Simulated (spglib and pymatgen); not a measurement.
Simulated powder pattern, Co Kα, λ = 1.79026 Å (kinematic, ideal powder, no thermal factors, no anomalous dispersion; the 14 strongest lines at most, above 1 %, up to 2θ = 90°):

```json
[
 {"2θ (°)": "24.68", "I/Imax (%)": "23"},
 {"2θ (°)": "34.66", "I/Imax (%)": "47"},
 {"2θ (°)": "35.26", "I/Imax (%)": "100"},
 {"2θ (°)": "35.36", "I/Imax (%)": "99"},
 {"2θ (°)": "35.71", "I/Imax (%)": "47"},
 {"2θ (°)": "50.61", "I/Imax (%)": "49"},
 {"2θ (°)": "50.98", "I/Imax (%)": "27"},
 {"2θ (°)": "62.51", "I/Imax (%)": "17"},
 {"2θ (°)": "62.57", "I/Imax (%)": "15"},
 {"2θ (°)": "63.12", "I/Imax (%)": "21"},
 {"2θ (°)": "63.80", "I/Imax (%)": "23"},
 {"2θ (°)": "63.98", "I/Imax (%)": "21"},
 {"2θ (°)": "74.57", "I/Imax (%)": "14"},
 {"2θ (°)": "74.80", "I/Imax (%)": "14"}
]
```

**Question.** Pick the candidate that matches the pattern.
(A) Sr2NbInO6, P2₁/c (No. 14), a = 5.7972 Å, b = 5.8514 Å, c = 10.0474 Å, α = γ = 90.00°, β = 125.17°
(B) Sr2YbNbO6, P2₁/c (No. 14), a = 5.8397 Å, b = 6.0100 Å, c = 10.1469 Å, α = γ = 90.00°, β = 124.92°
(C) SrLi2Nb2O7, Cmcm (No. 63), a = 18.3353 Å, b = 5.6766 Å, c = 5.6656 Å, α = β = γ = 90.00°
(D) Sr2TmNbO6, Pnn2 (No. 34), a = 5.9395 Å, b = 8.3554 Å, c = 5.9063 Å, α = β = γ = 90.00°

**Answer.** B, Sr2YbNbO6, P2₁/c (No. 14), a = 5.8397 Å, b = 6.0100 Å, c = 10.1469 Å, α = γ = 90.00°, β = 124.92°

Other candidates: Sr2NbInO6, DFT-relaxed, Materials Project mp-20222; Sr2TmNbO6, DFT-relaxed, Materials Project mp-557387; SrLi2Nb2O7, DFT-relaxed, Materials Project mp-557857.

Structure: Materials Project mp-10093, relaxed with DFT. Worked out with spglib and pymatgen to 0.01 Å.
